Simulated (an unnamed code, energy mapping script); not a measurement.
# FeCl: energy mapping under PBE+U (4.5 eV), part 2 of 2

How strongly do the moments of FeCl couple under PBE+U (4.5 eV)? The plan is to run several orders and fit a Heisenberg model.

PBE with U = 4.5 eV on Fe d, ortho-atomic projectors; plane waves, U on orthogonalised atomic orbitals unless named otherwise, collinear spin, no spin–orbit coupling.

So far. Step 9 (Order 6: uncompensated ++−, cell C of 6 atoms): The run ends ferrimagnetic, 18.97 meV a magnetic atom below the parallel order of its cell. Step 10 (Run 7 (parallel; cell D, 6 atoms)): The run ends ferromagnetic. For each magnetic atom its energy differs from the parallel run of the first cell by -0.01 meV, an error that one common reference would have brought in.

## 11. Uncompensated ++− start in cell D (6 atoms)

This order reverses 5.33 of the 12 neighbours at 4.01 Å, 1.33 of the 6 neighbours at 5.68 Å and 16 of the 24 neighbours at 6.95 Å, counted for an average magnetic atom.

input.yaml

```yaml
crystal:
  lattice:
    - [0.0, 2.839141712, 2.839141712]
    - [0.0, 2.839141712, -2.839141712]
    - [-8.517425136, -2.839141712, 0.0]
  atoms:
    - { symbol: Fe, position: [0.416666667, 0.916666667, 0.833333333], spin: 4.0 }
    - { symbol: Fe, position: [0.75, 0.25, 0.5], spin: 4.0 }
    - { symbol: Fe, position: [0.083333333, 0.583333333, 0.166666667], spin: -4.0 }
    - { symbol: Cl, position: [0.0, 0.0, 0.0] }
    - { symbol: Cl, position: [0.333333333, 0.333333333, 0.666666667] }
    - { symbol: Cl, position: [0.666666667, 0.666666667, 0.333333333] }
magnetization:
  spin_polarized: true
kpoints:
  mp_grid: { grid: [7, 7, 7] }
hamiltonian:
  xc: pbe
  hubbard:
    sites:
      - { species: Fe, l: d, u_eff: 4.5 }
      - { site: 0, l: d, u_eff: 4.5, starting_ns: [{ spin: up, occupation_matrix: fe1_major }, { spin: down, occupation_matrix: fe1_minor }] }
      - { site: 1, l: d, u_eff: 4.5, starting_ns: [{ spin: up, occupation_matrix: fe1_major }, { spin: down, occupation_matrix: fe1_minor }] }
      - { site: 2, l: d, u_eff: 4.5, starting_ns: [{ spin: up, occupation_matrix: fe1_minor }, { spin: down, occupation_matrix: fe1_major }] }
    projectors: ortho-atomic
    occupation_matrices:
      fe1_major:
        matrix:
          - [0.986, 0.0, 0.0, 0.0, 0.0]
          - [0.0, 0.987, 0.0, 0.0, 0.0]
          - [0.0, 0.0, 0.987, 0.0, 0.0]
          - [0.0, 0.0, 0.0, 0.986, 0.0]
          - [0.0, 0.0, 0.0, 0.0, 0.987]
      fe1_minor:
        matrix:
          - [0.97, 0.0, 0.0, 0.0, 0.0]
          - [0.0, 0.03, 0.0, 0.0, 0.0]
          - [0.0, 0.0, 0.03, 0.0, 0.0]
          - [0.0, 0.0, 0.0, 0.97, 0.0]
          - [0.0, 0.0, 0.0, 0.0, 0.03]
scf:
  occupations: { method: fermi_dirac, width: 0.05 }
output:
  eigenvalues: true
```

The run is started by

```bash
> dft run input.yaml --threads 4 --pin off --max-ram 8192MiB --backend cpu --events-out ev --progress --plain --runs-dir out
```

It took 23 s on 4 threads of Arm Neoverse V2, shared host; peak memory 0.73 GiB; 90 s of CPU time.

The run ends ferrimagnetic, 14.82 meV a magnetic atom below the parallel order of its cell.

## 12. Parallel start in cell E (6 atoms)

A new cell needs its own zero of energy.

This run holds the same structure in another cell (c 8.978 → 9.835 Å, α 102.9 → 90.0°, β 102.9 → 90.0°, γ 90.0 → 120.0°).

input.yaml

```yaml
crystal:
  lattice:
    - [0.0, 2.839141712, 2.839141712]
    - [-2.839141712, 0.0, -2.839141712]
    - [-5.678283424, -5.678283424, 5.678283424]
  atoms:
    - { symbol: Fe, position: [0.333333333, 0.666666667, 0.916666667], spin: 4.0 }
    - { symbol: Fe, position: [0.666666667, 0.333333333, 0.583333333], spin: 4.0 }
    - { symbol: Fe, position: [0.0, 0.0, 0.25], spin: 4.0 }
    - { symbol: Cl, position: [0.0, 0.0, 0.0] }
    - { symbol: Cl, position: [0.333333333, 0.666666667, 0.666666667] }
    - { symbol: Cl, position: [0.666666667, 0.333333333, 0.333333333] }
magnetization:
  spin_polarized: true
kpoints:
  mp_grid: { grid: [7, 7, 3] }
hamiltonian:
  xc: pbe
  hubbard:
    sites:
      - { species: Fe, l: d, u_eff: 4.5 }
      - { site: 0, l: d, u_eff: 4.5, starting_ns: [{ spin: up, occupation_matrix: fe1_major }, { spin: down, occupation_matrix: fe1_minor }] }
      - { site: 1, l: d, u_eff: 4.5, starting_ns: [{ spin: up, occupation_matrix: fe1_major }, { spin: down, occupation_matrix: fe1_minor }] }
      - { site: 2, l: d, u_eff: 4.5, starting_ns: [{ spin: up, occupation_matrix: fe1_major }, { spin: down, occupation_matrix: fe1_minor }] }
    projectors: ortho-atomic
    occupation_matrices:
      fe1_major:
        matrix:
          - [0.986, 0.0, 0.0, 0.0, 0.0]
          - [0.0, 0.987, 0.0, 0.0, 0.0]
          - [0.0, 0.0, 0.987, 0.0, 0.0]
          - [0.0, 0.0, 0.0, 0.986, 0.0]
          - [0.0, 0.0, 0.0, 0.0, 0.987]
      fe1_minor:
        matrix:
          - [0.97, 0.0, 0.0, 0.0, 0.0]
          - [0.0, 0.03, 0.0, 0.0, 0.0]
          - [0.0, 0.0, 0.03, 0.0, 0.0]
          - [0.0, 0.0, 0.0, 0.97, 0.0]
          - [0.0, 0.0, 0.0, 0.0, 0.03]
scf:
  occupations: { method: fermi_dirac, width: 0.05 }
output:
  eigenvalues: true
```

It took 9 s on 4 threads; peak memory 0.54 GiB.

The run ends ferromagnetic. For each magnetic atom its energy differs from the parallel run of the first cell by 0.01 meV, an error that one common reference would have brought in.

## 13. Run 10 (uncompensated ++−; cell E, 6 atoms)

This order reverses 4 of the 12 neighbours at 4.01 Å, 4 of the 6 neighbours at 5.68 Å and 12 of the 24 neighbours at 6.95 Å, counted for an average magnetic atom.

Changes to input.yaml since step 12:

```diff
@@ -8,3 +8,3 @@
     - { symbol: Fe, position: [0.666666667, 0.333333333, 0.583333333], spin: 4.0 }
-    - { symbol: Fe, position: [0.0, 0.0, 0.25], spin: 4.0 }
+    - { symbol: Fe, position: [0.0, 0.0, 0.25], spin: -4.0 }
     - { symbol: Cl, position: [0.0, 0.0, 0.0] }
@@ -23,3 +23,3 @@
       - { site: 1, l: d, u_eff: 4.5, starting_ns: [{ spin: up, occupation_matrix: fe1_major }, { spin: down, occupation_matrix: fe1_minor }] }
-      - { site: 2, l: d, u_eff: 4.5, starting_ns: [{ spin: up, occupation_matrix: fe1_major }, { spin: down, occupation_matrix: fe1_minor }] }
+      - { site: 2, l: d, u_eff: 4.5, starting_ns: [{ spin: up, occupation_matrix: fe1_minor }, { spin: down, occupation_matrix: fe1_major }] }
     projectors: ortho-atomic
```

Run time: 10 s. Hardware: 4 threads; peak memory 0.56 GiB; 39 s of CPU time.

The run ends ferrimagnetic, 11.64 meV a magnetic atom below the parallel order of its cell.

## 14. From energies to couplings

Each energy difference is a sum of couplings weighted by the pairs that the order reverses. A few near shells are fitted to the differences by least squares. Energies are those extrapolated to zero occupation width, not the free energies F.

The orders side by side; each is measured from the parallel order in the same cell and on the same mesh:

| order | atoms | energy (meV a magnetic atom) | moments (μB) | moments kept as typed | opposed neighbours at 4.01, 5.68, 6.95 Å |
| --- | --- | --- | --- | --- | --- |
| parallel in cell A | 4 | 0.00 | 2.71 | yes | 0, 0, 0 |
| compensated +− in cell A | 4 | -22.02 | 2.69 | yes | 8, 0, 16 |
| parallel in cell B | 4 | 0.00 | 2.71 | yes | 0, 0, 0 |
| compensated +− in cell B | 4 | -17.49 | 2.69 | yes | 6, 6, 12 |
| parallel in cell C | 6 | 0.00 | 2.71 | yes | 0, 0, 0 |
| uncompensated ++− in cell C | 6 | -18.97 | 2.69 to 2.70 | yes | 6.67, 2.67, 8 |
| parallel in cell D | 6 | 0.00 | 2.71 | yes | 0, 0, 0 |
| uncompensated ++− in cell D | 6 | -14.82 | 2.69 to 2.70 | yes | 5.33, 1.33, 16 |
| parallel in cell E | 6 | 0.00 | 2.71 | yes | 0, 0, 0 |
| uncompensated ++− in cell E | 6 | -11.64 | 2.69 to 2.70 | yes | 4, 4, 12 |

The Heisenberg fit (each pair counts twice, positive J is ferromagnetic):

| pair | distance (Å) | neighbours | J (meV) |
| --- | --- | --- | --- |
| Fe–Fe | 4.01 | 12 | -1.40 |
| Fe–Fe | 5.68 | 6 | -0.0835 |
| Fe–Fe | 6.95 | 24 | 0.0104 |

Adding the shell at 8.03 Å gives -1.4, -0.083, 0.011 and -0.0057 meV and a mean-field temperature of 42.8 K.

In mean field these couplings order at 42.6 K, and give a Curie–Weiss temperature of -132 K.

## 15. Finite temperature

Mean field ignores fluctuations and overstates the ordering temperature, so the model is also sampled. The heat capacity peaks where order sets in.

Classical unit spins with these couplings on 8×8×4 copies of a cell that holds the lowest order (512 spins), heat-bath sweeps, cooled from random directions, 1009 sweeps to settle and 3027 measured at each temperature, averaged over 4 runs.

| T (K) | order along the lowest pattern | net moment | heat capacity (k_B a spin) |
| --- | --- | --- | --- |
| 5.12 | 0.03 | 0.01 | 1.03 |
| 8.75 | 0.04 | 0.01 | 1.13 |
| 14.2 | 0.05 | 0.01 | 1.56 |
| 16.0 | 0.07 | 0.01 | 3.58 |
| 17.8 | 0.07 | 0.01 | 1.02 |
| 21.5 | 0.07 | 0.01 | 0.79 |
| 26.9 | 0.07 | 0.02 | 0.62 |
| 30.5 | 0.06 | 0.02 | 0.53 |
| 34.2 | 0.06 | 0.02 | 0.48 |
| 37.8 | 0.06 | 0.02 | 0.43 |
| 43.3 | 0.06 | 0.02 | 0.35 |
| 46.9 | 0.06 | 0.02 | 0.32 |

The smoothed heat capacity peaks at 15.8 K. The order column follows one pattern alone; equivalent domains or another pattern share the rest.

## 16. Outcome

| Item | Value |
| --- | --- |
| lowest order tried | compensated +− in cell A |
| largest fitted value, Fe–Fe at 4.01 Å | -1.40 meV |
| ordering temperature, mean field | 42.6 K |
| heat-capacity peak, Monte Carlo | 15.8 K |

**Reading.** Of the orders tried, FeCl prefers the order “compensated +− in cell A” under PBE+U (4.5 eV), with 8 of 12 neighbours at 4.01 Å, 0 of 6 neighbours at 5.68 Å and 16 of 24 neighbours at 6.95 Å opposed, and the heat capacity of the fitted model peaks near 16 K (Monte Carlo, classical spins). The model's best pattern is not among the orders that were run. The largest fitted coupling is the Fe–Fe pair at 4.01 Å, antiferromagnetic at -1.4 meV, across a ligand at about 109°. The orders also reverse pairs at 8.03 Å, which are not fitted, so the fitted values hold their part too. With 5 differences for 3 couplings the fit misses by 0.048 meV at most, a small part of the spread. In the fitted orders moments change by up to 0.73 % against the parallel run of the same cell, so their size stays put. Monte Carlo puts the peak at 0.37 of the mean-field temperature, low enough to point to frustration or weakly coupled layers or chains. In tests on simple cubic and body-centred models such peaks lay 5 to 6 % under the bulk value. On cooling, the order along the one computed pattern stays at or under 0.07: the model settles in an equivalent domain, a degenerate mixture or another order. The Curie–Weiss temperature is 8.3 times the peak temperature in size, a mark of frustration. The parallel order holds 3 μB a magnetic atom, spin 1.5; the common factor (S+1)/S would raise the classical 15.8 K to 26.3 K, a correction that often overshoots.

[Logs and program files are shortened in this print: banners, set-up blocks, solver, clock and traceback lines can be left out without a mark of their own.]

[Logs are printed without paths, hosts, clocks, repeated set-up lines and the standing remarks that a program may print on its own settings, such as how far it seeks lower states.]

[Hosts, paths, dates, database ids (printed as entryN), source tags and the programs' standing remarks are cut or masked in the printed files.]

[Where a cell is said to come from a database of computed structures, the database is the Materials Project.]
